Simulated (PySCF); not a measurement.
Gas-phase reaction: Ge(OH)4 + 4 H2 → GeH4 + 4 H2O

Computed with PySCF (xtb for GFN2) and rigid-rotor harmonic-oscillator thermochemistry at 1 bar. † marks an energy on the PBE0/def2-TZVP geometry and frequencies; other levels use their own. 6-31G* has spherical d functions here. All species are closed-shell singlets. B3LYP is the form with VWN-RPA correlation. Ge: all electrons, no relativistic terms. Ge(OH)4: computed as isolated molecules; such fragments, hydroxides, amides, oligomers or adducts are transient or little studied in the gas. The harmonic model lacks anharmonicity and excited electronic states, which grow with temperature; levels with a mode under 35 cm⁻¹ are left out. Internal rotation in Ge(OH)4 is treated as a harmonic vibration of one conformer, which makes the entropy rough.

ΔH° and ΔS° at 298 K: B3LYP/6-31G* 184 kJ, 100 J/K; GFN2-xTB 141 kJ, 87 J/K; HF/def2-TZVP† 123 kJ, 98 J/K; M06-2X/def2-TZVP† 222 kJ, 98 J/K; PBE/def2-SVP 149 kJ, 95 J/K.

Task: With the heat capacities included, give log10 K (1 bar) at 600, 1000, 1400, 1600, 2500 K from B3LYP/6-31G*, GFN2-xTB, HF/def2-TZVP†, M06-2X/def2-TZVP†, PBE/def2-SVP.

Result: 
```csv
T (K),B3LYP/6-31G*,GFN2-xTB,HF/def2-TZVP†,M06-2X/def2-TZVP†,PBE/def2-SVP
600,-11.4,-8.4,-6.2,-14.8,-8.6
1000,-6.0,-4.5,-2.9,-8.0,-4.4
1400,-3.9,-3.1,-1.7,-5.4,-2.9
1600,-3.3,-2.7,-1.4,-4.6,-2.4
2500,-1.9,-1.9,-0.8,-2.8,-1.4
```
